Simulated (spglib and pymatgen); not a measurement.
This cell was written in a non-standard basis with a shifted origin.

```yaml
crystal:
  lattice:
    - [9.33424, 7.07454, 0.00000]
    - [0.00000, 7.07454, 12.76919]
    - [-9.33424, -7.07454, 12.76919]
  atoms:
    - { symbol: Ba, position: [0.20443, 0.61839, 0.19084] }
    - { symbol: Ba, position: [0.35235, 0.11839, 0.83876] }
    - { symbol: Ba, position: [0.12239, 0.65941, 0.64982] }
    - { symbol: Ba, position: [0.27031, 0.15941, 0.29774] }
    - { symbol: K, position: [0.64151, 0.27448, 0.28401] }
    - { symbol: K, position: [0.18383, 0.00332, 0.05517] }
    - { symbol: K, position: [0.83323, 0.50332, 0.20457] }
    - { symbol: K, position: [0.29091, 0.77448, 0.43341] }
    - { symbol: Nb, position: [0.36936, 0.40965, 0.64703] }
    - { symbol: Nb, position: [0.10538, 0.36815, 0.84155] }
    - { symbol: Nb, position: [0.02238, 0.90965, 0.80005] }
    - { symbol: Nb, position: [0.45236, 0.86815, 0.68853] }
    - { symbol: S, position: [0.93102, 0.21766, 0.25689] }
    - { symbol: S, position: [0.45064, 0.69804, 0.77651] }
    - { symbol: S, position: [0.74830, 0.71766, 0.57417] }
    - { symbol: S, position: [0.46994, 0.94473, 0.78269] }
    - { symbol: S, position: [0.53841, 0.15472, 0.56115] }
    - { symbol: S, position: [0.60169, 0.12308, 0.09279] }
    - { symbol: S, position: [0.00480, 0.83307, 0.70589] }
    - { symbol: S, position: [0.78148, 0.44473, 0.59423] }
    - { symbol: S, position: [0.54372, 0.56014, 0.23169] }
    - { symbol: S, position: [0.20682, 0.57976, 0.39479] }
    - { symbol: S, position: [0.72644, 0.06014, 0.91441] }
    - { symbol: S, position: [0.26792, 0.19804, 0.09379] }
    - { symbol: S, position: [0.93633, 0.62308, 0.92743] }
    - { symbol: S, position: [0.87305, 0.65472, 0.39579] }
    - { symbol: S, position: [0.02410, 0.07976, 0.71207] }
    - { symbol: S, position: [0.69326, 0.33307, 0.89435] }
```

**Question.** Reduce this cell to its standard setting and name the space group.

**Answer.** Orthorhombic, point group mmm, Pearson symbol oP28; the primitive cell holds 28 atoms. Sites, in one of the equivalent choices of origin:

Space group Pnma (No. 62); a = 9.3342 Å, b = 7.0745 Å, c = 12.7692 Å, α = 90.00°, β = 90.00°, γ = 90.00°

| atom | site | symmetry | x | y | z |
|---|---|---|---|---|---|
| K | 4c | .m. | 0.1356 | 0.2500 | 0.0747 |
| Ba | 4c | .m. | 0.0205 | 0.7500 | 0.3240 |
| Nb | 4c | .m. | 0.2292 | 0.2500 | 0.4235 |
| S | 4c | .m. | 0.4842 | 0.2500 | 0.0827 |
| S | 8d | 1 | 0.1810 | 0.0098 | 0.8414 |
| S | 4c | .m. | 0.1942 | 0.7500 | 0.0942 |

Structure: Materials Project mp-16780, relaxed with DFT. By spglib and pymatgen, symprec 0.01 Å.
